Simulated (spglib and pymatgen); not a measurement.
RbBiF6: a form to analyse

```
RbBiF6
1.0
    3.84073     2.21744     2.58861
   -3.84073     2.21744     2.58861
    0.00000    -4.43489     2.58861
Rb Bi F
1 1 6
Direct
  0.50000   0.50000   0.50000
  0.00000   0.00000   0.00000
  0.20823   0.92507   0.33685
  0.79177   0.07493   0.66315
  0.33685   0.20823   0.92507
  0.66315   0.79177   0.07493
  0.92507   0.33685   0.20823
  0.07493   0.66315   0.79177
```

Q: Compute the reciprocal basis b1, b2, b3 (a_i·b_j = 2π δ_ij).

A: rows in 1/Å:
```
 0.8180   0.4723   0.8091
-0.8180   0.4723   0.8091
 0.0000  -0.9445   0.8091
```

Zone volume 1.875 Å⁻³.

Q: How many irreducible k-points remain of a Γ-centred 10×10×10 mesh, with time reversal?

A: 172 of 1000.

Coordinates from mp-27421 of the Materials Project (computed, not measured). Worked out with spglib and pymatgen to 0.01 Å.
